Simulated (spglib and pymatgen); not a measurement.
## TbZn12 in I4/mmm

Space group I4/mmm (No. 139); a = b = 8.790 Å, c = 5.087 Å, α = β = γ = 90.00°

```tsv
atom	site	symmetry	x	y	z
Tb	2a	4/mmm	0.0000	0.0000	0.0000
Zn	8f	..2/m	0.2500	0.2500	0.2500
Zn	8i	m2m.	0.0000	0.3542	0.0000
Zn	8j	m2m.	0.0000	0.2173	0.5000
```

How many optical modes are there at Γ, of which symmetry, and which show in IR and Raman spectra?

Point group 4/mmm, 13 atoms in the primitive cell, 39 modes. Γ = 2A1g + 2A2g + 2B1g + 2B2g + 2Eg + A1u + 5A2u + 2B1u + 3B2u + 8Eu. Acoustic: A2u + Eu. IR active: 4A2u + 7Eu. Raman active: 2A1g + 2B1g + 2B2g + 2Eg. Silent: 2A2g + A1u + 2B1u + 3B2u. (Labels as in phonopy's character tables, standard setting.)

Coordinates from mp-1104493 of the Materials Project (computed, not measured). By spglib and pymatgen, symprec 0.01 Å.
